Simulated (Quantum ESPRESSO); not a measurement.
## Ga1-xInxP: energy of mixing

What does it cost to mix the two end members?

Calculated with Quantum ESPRESSO 7.5, PBEsol, GBRV 1.5 ultrasoft potentials, cutoff 680 eV, Fermi–Dirac smearing 0.02 eV, k-mesh 4×4×4, no spin polarisation, no spin-orbit coupling.

Each composition is one ordered cell of the zinc blende structure with 8 sites to fill (x is the share of In on the Ga sites), chosen so that its near-neighbour pairs are as close to random as the cell allows, with cell and atoms relaxed. The cell at x = 0.125: a = 7.7671 Å, b = 7.7671 Å, c = 7.7671 Å, α = 60.00°, β = 60.00°, γ = 60.00°.

```csv
atom,x,y,z
In,0.0000,0.0000,0.0000
Ga,0.0001,0.0001,0.4999
Ga,0.0001,0.4999,0.0001
Ga,0.0001,0.4999,0.4999
Ga,0.4999,0.0001,0.0001
Ga,0.4999,0.0001,0.4999
Ga,0.4999,0.4999,0.0001
Ga,0.5000,0.5000,0.5000
P,0.3750,0.3750,0.3750
P,0.3750,0.3750,0.8751
P,0.3750,0.8751,0.3750
P,0.3905,0.8698,0.8698
P,0.8751,0.3750,0.3750
P,0.8698,0.3905,0.8698
P,0.8698,0.8698,0.3905
P,0.8698,0.8698,0.8698
```

| x | formula | space group | mixing energy for each mixed site (meV) |
| --- | --- | --- | --- |
| 0 | GaP | F-43m | 0.0 |
| 0.125 | InGa7P8 | F-43m | 30.2 |
| 0.25 | InGa3P4 | Amm2 | 51.1 |
| 0.375 | In3Ga5P8 | R3m | 64.6 |
| 0.5 | InGaP2 | Ima2 | 59.9 |
| 0.625 | In5Ga3P8 | R3m | 61.4 |
| 0.75 | In3GaP4 | Amm2 | 45.3 |
| 1 | InP | F-43m | 0.0 |

**Question.** Fit the trend and give the value at x = 0.875, a row left out above.

The law is y = (1 − x) y0 + x y1 − b x(1 − x). With w = x(1 − x) and δ the distance of each inner row from the straight line, b = −Σδw/Σw².

| x | w | δ |
| --- | --- | --- |
| 0.125 | 0.1094 | 30.2 |
| 0.25 | 0.1875 | 51.1 |
| 0.375 | 0.2344 | 64.6 |
| 0.5 | 0.2500 | 59.9 |
| 0.625 | 0.2344 | 61.4 |
| 0.75 | 0.1875 | 45.3 |

Σδw = 65.88 and Σw² = 0.2546, so b = −259 meV. At x = 0.875 the law gives 28.3 meV. The run itself gives 24.6 meV, so the estimate misses by 3.7 meV; the fitted rows themselves lie up to 4.8 meV off the law.

The interaction parameter of a regular solution is Ω = −b = 259 meV for each mixed site. It is positive, and Ω/2k_B = 1501 K is the top of the miscibility gap in that model, a rough figure that leaves out vibrations, ordering and substrate strain.

One small ordered cell stands for each composition, so a random alloy may differ.

Measured cost of this study's runs, whether or not they are used above (Quantum ESPRESSO's pw.x, PBEsol, 16 atoms, k-mesh 4×4×4, cutoff 680.3 eV), on shared hosts:

| run | formula | hardware | wall time |
| --- | --- | --- | --- |
| cell relaxation, bands at fixed density and linear response | GaP | 8 MPI ranks of Arm Neoverse V1 | 42 min |
| cell relaxation, bands at fixed density and linear response | InGa7P8 | 8 MPI ranks of Arm Neoverse V1 | 58 min |
| cell relaxation and bands at fixed density | InGa3P4 | 8 MPI ranks of Arm Neoverse N1 | 65 min |
| cell relaxation, bands at fixed density and linear response | In3Ga5P8 | 8 MPI ranks of Arm Neoverse V1 | 1.7 h |
| cell relaxation and bands at fixed density | InGaP2 | 8 MPI ranks of Arm Neoverse V1 | 41 min |
| cell relaxation, bands at fixed density and linear response | In5Ga3P8 | 8 MPI ranks of Arm Neoverse V1 | 1.7 h |
| cell relaxation and bands at fixed density | In3GaP4 | 8 MPI ranks of Arm Neoverse V2 | 36 min |
| cell relaxation, bands at fixed density and linear response | In7GaP8 | 8 MPI ranks of Arm Neoverse N1 | 1.5 h |
| cell relaxation, bands at fixed density and linear response | InP | 8 MPI ranks of Arm Neoverse V1 | 39 min |

[Logs are printed without paths, hosts, clocks, repeated set-up lines and the standing remarks that a program may print on its own settings, such as how far it seeks lower states.]
